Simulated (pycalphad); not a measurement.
Computed with pycalphad from the COST 507 light-alloy database (1999), at 1 atm. The data set is of 1999 and partly superseded. Not assessed as a whole: an extrapolation from subsystems, which can miss ternary compounds.

Question: How does the equilibrium phase assembly of Al-0.9307Cu-1.39Cr (wt.%) change on cooling from 1850 K to 500 K?

Answer: 
```json
[
 {"T (K)": "1027.7", "phases above": "liquid", "phases below": "AL13CR2 + liquid"},
 {"T (K)": "932.2", "phases above": "AL13CR2 + liquid", "phases below": "AL13CR2 + fcc + liquid"},
 {"T (K)": "908.8", "phases above": "AL13CR2 + fcc + liquid", "phases below": "AL13CR2 + fcc"},
 {"T (K)": "634.7", "phases above": "AL13CR2 + fcc", "phases below": "AL13CR2 + ALCU_THETA + fcc"}
]
```
Changes were sought between steps of 75 K, so a narrower field can be missed.

Database names, with the compositions (at.%) that they take in these runs: AL13CR2: Al 87 Cr 13; ALCU_THETA: Al 67 Cu 33.
